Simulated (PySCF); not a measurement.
Gas-phase reaction: (CH3)3SiH + H2CSiH2 + C4H10 (n-butane) → 2 Si(CH3)4

Method: PySCF energies (xtb for GFN2) plus ideal-gas RRHO corrections (1 bar). S°(298 K) at PBE0/def2-TZVP differs from the NASA 1993 table for C4H10 (n-butane) (-9 J/mol/K); whether the harmonic model or the table's entry is off was not settled. † marks an energy on the PBE0/def2-TZVP geometry and frequencies; other levels use their own. MP2 freezes the core. 6-31G* has spherical d functions here. All species are closed-shell singlets. H2CSiH2: computed as isolated molecules; such fragments, hydroxides, amides, oligomers or adducts are transient or little studied in the gas. MP2 isn't extrapolated to the basis-set limit; its ΔH°(298 K) is -317.2 kJ in def2-SVP and -354.5 kJ in def2-TZVPP. The harmonic model lacks anharmonicity and excited electronic states, which grow with temperature; levels with a mode under 35 cm⁻¹ are left out. Internal rotation in (CH3)3SiH, C4H10 (n-butane), Si(CH3)4 is treated as a harmonic vibration of one conformer, which makes the entropy rough.

```tsv
level	ΔE electronic, kJ	ΔH°(298 K), kJ	ΔS°(298 K), J/K	ΔG°(1600 K), kJ
BLYP/def2-TZVP†	-304	-293	-163	-62
GFN2-xTB	-110	-89	-146	125
HF/6-31G*	-327	-317	-165	-83
M06-2X/def2-TZVP†	-362	-351	-163	-120
MP2/def2-TZVPP†	-366	-354	-163	-124
PBE/def2-SVP	-320	-308	-163	-79
PBE0/def2-SVP†	-340	-329	-163	-98
LDA/def2-TZVP†	-366	-354	-163	-124
ωB97X-V/def2-TZVP†	-366	-354	-163	-124
```
ΔH° is lowest at LDA/def2-TZVP† and highest at GFN2-xTB. No reference value is set beside these.
